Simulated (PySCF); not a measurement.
Gas-phase reaction: 3 (CH₃)₂Si + 2 SiH₃ + 4 CH₄ ⇌ 5 ethylsilane

Method: PySCF energies plus ideal-gas RRHO corrections (1 bar). † marks an energy on the PBE0/def2-TZVP geometry and frequencies. MP2 and CCSD(T) freeze the core. Open shells (unrestricted): SiH₃ (multiplicity 2); the rest are closed-shell singlets. B3LYP is the form with VWN-RPA correlation. No R ln 2 is added for the mirror-image form of (CH₃)₂Si. (CH₃)₂Si: computed as isolated molecules; such fragments, hydroxides, amides, oligomers or adducts are transient or little studied in the gas. MP2 isn't extrapolated to the basis-set limit; its ΔH°(298 K) is -758.5 kJ in def2-SVP and -743.3 kJ in def2-TZVPP. CCSD(T) isn't extrapolated to the basis-set limit; its ΔH°(298 K) is -717.4 kJ in def2-SVP and -702.1 kJ in def2-TZVPP. The harmonic model lacks anharmonicity and excited electronic states, which grow with temperature; levels with a mode under 35 cm⁻¹ are left out. Internal rotation in (CH₃)₂Si, ethylsilane is treated as a harmonic vibration of one conformer, which makes the entropy rough.

```csv
level,"ΔE electronic, kJ","ΔH°(298 K), kJ","ΔS°(298 K), J/K","ΔG°(1200 K), kJ"
B3LYP/def2-TZVP†,-658,-647,-579,38
CCSD(T)/def2-SVP†,-728,-717,-579,-32
HF/def2-TZVP†,-641,-630,-579,55
MP2/def2-TZVPP†,-754,-743,-579,-58
LDA/def2-TZVP†,-827,-816,-579,-131
ωB97M-V/def2-TZVP†,-726,-715,-579,-30
```
ΔH° is lowest at LDA/def2-TZVP† and highest at HF/def2-TZVP†. No reference value is set beside these.
